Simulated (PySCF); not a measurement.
Gas-phase reaction: GeI₄ + 3 GeH₄ → 4 GeH₂ + 4 HI

Energies from PySCF, thermal terms from the rigid-rotor harmonic-oscillator model, ideal gas at 1 bar. † marks an energy on the PBE0/def2-TZVP geometry and frequencies. CCSD(T) freezes the core. All species are closed-shell singlets. I: scalar-relativistic def2 core potential, no spin-orbit coupling. Ge: all electrons, no relativistic terms. GeH₂: computed as isolated molecules; such fragments, hydroxides, amides, oligomers or adducts are transient or little studied in the gas. CCSD(T) isn't extrapolated to the basis-set limit. The harmonic model lacks anharmonicity and excited electronic states, which grow with temperature; levels with a mode under 35 cm⁻¹ are left out. Soft modes under 120 cm⁻¹ make the harmonic entropy rough for GeI₄.

```json
[
 {"level": "BLYP/def2-TZVP†", "ΔE electronic, kJ": "839", "ΔH°(298 K), kJ": "786", "ΔS°(298 K), J/K": "624", "ΔG°(600 K), kJ": "411"},
 {"level": "CCSD(T)/def2-SVP†", "ΔE electronic, kJ": "957", "ΔH°(298 K), kJ": "904", "ΔS°(298 K), J/K": "624", "ΔG°(600 K), kJ": "529"},
 {"level": "PBE0/def2-SVP†", "ΔE electronic, kJ": "1023", "ΔH°(298 K), kJ": "970", "ΔS°(298 K), J/K": "624", "ΔG°(600 K), kJ": "595"},
 {"level": "r2SCAN/def2-TZVP†", "ΔE electronic, kJ": "1063", "ΔH°(298 K), kJ": "1009", "ΔS°(298 K), J/K": "624", "ΔG°(600 K), kJ": "634"},
 {"level": "ωB97M-V/def2-TZVP†", "ΔE electronic, kJ": "972", "ΔH°(298 K), kJ": "918", "ΔS°(298 K), J/K": "624", "ΔG°(600 K), kJ": "543"},
 {"level": "ωB97X-V/def2-TZVP†", "ΔE electronic, kJ": "1023", "ΔH°(298 K), kJ": "970", "ΔS°(298 K), J/K": "624", "ΔG°(600 K), kJ": "595"}
]
```
ΔH° is lowest at BLYP/def2-TZVP† and highest at r2SCAN/def2-TZVP†. No reference value is set beside these.
